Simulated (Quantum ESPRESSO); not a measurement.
Habitual settings against a tight run: MgCdS2 (P1, 4 atoms in the cell)

Self-consistent single point.

```xyz
4
Lattice="3.8077 0.0000 0.0000 0.0000 3.8077 0.0000 0.0000 0.0000 5.3857" Properties=species:S:1:pos:R:3 pbc="T T T"
Mg     1.9531     1.9384     2.6912
Cd     0.0092     0.0022    -0.0063
S     -0.0173     0.0112     2.6928
S      1.8627     1.8558     0.0080
```

Computed with PBEsol, GBRV 1.5 ultrasoft (PBESOL) pseudopotentials (plane waves; Quantum ESPRESSO).

Base settings: ecutwfc = 40 Ry; ecutrho = 200 Ry; occupations = smearing; smearing = gaussian; degauss = 0.000734986 Ry; potentials = {Mg: mg_pbesol_v1.4.uspp.F.UPF, Cd: cd_pbesol_v1.uspp.F.UPF, S: s_pbesol_v1.4.uspp.F.UPF}; K_POINTS = automatic 7 7 5 0 0 0; conv_thr = 1e-10 Ry; mixing_beta = 0.3.

Tight run (finer mesh or higher cutoff; not a proven limit): ecutwfc: 40 Ry → 56 Ry; ecutrho: 200 Ry → 280 Ry; conv_thr: 1e-10 Ry → 7.3e-11 Ry; K_POINTS: automatic 7 7 5 0 0 0 → automatic 10 10 7 0 0 0. It gave top of the valence band (on the code's own zero) 7.16 eV; gap on the k-point mesh 0.17 eV; pressure -3.28 GPa; largest force (vector length) 0.261 eV/Å.

Quick runs, as changes from the base:
- A: the base itself
- B: ecutwfc: 40 Ry → 24 Ry; ecutrho: 200 Ry → 120 Ry; K_POINTS: automatic 7 7 5 0 0 0 → automatic 6 6 6 1 1 1
- C: ecutwfc: 40 Ry → 20 Ry; ecutrho: 200 Ry → 100 Ry; smearing: gaussian → marzari-vanderbilt; degauss: 0.000734986 Ry → 0.0099958 Ry; K_POINTS: automatic 7 7 5 0 0 0 → automatic 8 8 8 0 0 0
- D: ecutwfc: 40 Ry → 32 Ry; ecutrho: 200 Ry → 160 Ry; K_POINTS: automatic 7 7 5 0 0 0 → automatic 6 6 6 0 0 0
- E: ecutwfc: 40 Ry → 20 Ry; ecutrho: 200 Ry → 100 Ry; K_POINTS: automatic 7 7 5 0 0 0 → automatic 4 4 4 0 0 0
- F: ecutwfc: 40 Ry → 28 Ry; ecutrho: 200 Ry → 140 Ry; smearing: gaussian → methfessel-paxton; degauss: 0.000734986 Ry → 0.036749 Ry; conv_thr: 1e-10 Ry → 7.3e-05 Ry; K_POINTS: automatic 7 7 5 0 0 0 → automatic 4 4 4 0 0 0

Energies are extrapolated to zero smearing width, which holds to low order in the width alone (under cold and Methfessel-Paxton smearing the free energy itself is taken).

Dashes: gap of C, F, no gap found; time of E, F, under 30 s; pressure of F, not trusted under this conv_thr with d or f elements.

Gaps are read on each run's own mesh, which may miss the band edges.

The count of work is k-points × plane waves × bands × iterations; it is no time. Core times come from one kind of shared machine and are given to one figure; runs under 30 s give none.

The starting cell comes from a database of computed structures (which also holds hypothetical and non-ambient phases and stackings), without a prior relaxation at this level. Its atoms were displaced at random from the sites of space group no. 123.

```tsv
run	energy less tight (meV/atom)	pressure less tight (GPa)	largest miss in a force vector (eV/Å)	gap on the mesh less tight (eV)	count of work / tight	core time / tight (rough)
A	12.6	0.36	0.001	0.484	0.21	0.2
B	456.2	-22.68	0.014	0.758	0.093	0.09
C	2128.4	-87.68	0.011	–	0.33	0.3
D	38.0	-0.87	0.002	-0.102	0.14	0.1
E	2134.1	-87.75	0.012	-0.039	0.021	–
F	119.4	–	0.013	–	0.017	–
```

Among the runs at the tight run's level, the energy misses run from 12.6 to 2134.1 meV/atom.
